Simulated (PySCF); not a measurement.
Gas-phase reaction: 2 SiHCl₂ + Cl → SiH₂Cl₂ + SiCl₃

Method: PySCF energies (xtb for GFN2) plus ideal-gas RRHO corrections (1 bar). † marks an energy on the PBE0/def2-TZVP geometry and frequencies; other levels use their own. CCSD(T) freezes the core. 6-31G* has spherical d functions here. Open shells (unrestricted): SiHCl₂ (multiplicity 2), Cl (multiplicity 2), SiCl₃ (multiplicity 2); the rest are closed-shell singlets. GFN2 has no spin-polarisation term. Spin-orbit splitting is ignored; it lowers the true energy and changes the entropy of Cl. B3LYP is the form with VWN-RPA correlation. SiHCl₂: computed as isolated molecules; such fragments, hydroxides, amides, oligomers or adducts are transient or little studied in the gas. CCSD(T) isn't extrapolated to the basis-set limit.

```json
[
 {"level": "B3LYP/def2-TZVP†", "ΔH°(298 K), kJ": "-431"},
 {"level": "CCSD(T)/def2-TZVPP†", "ΔH°(298 K), kJ": "(withheld)"},
 {"level": "GFN2-xTB", "ΔH°(298 K), kJ": "-442"},
 {"level": "HF/6-31G*", "ΔH°(298 K), kJ": "(withheld)"},
 {"level": "PBE/def2-SVP", "ΔH°(298 K), kJ": "(withheld)"},
 {"level": "ωB97X-V/def2-TZVP†", "ΔH°(298 K), kJ": "-464"}
]
```

**Question.** Some entries are withheld; supply them.

**Answer.** 
- CCSD(T)/def2-TZVPP†, ΔH°(298 K), kJ: -449
- HF/6-31G*, ΔH°(298 K), kJ: -328
- PBE/def2-SVP, ΔH°(298 K), kJ: -444
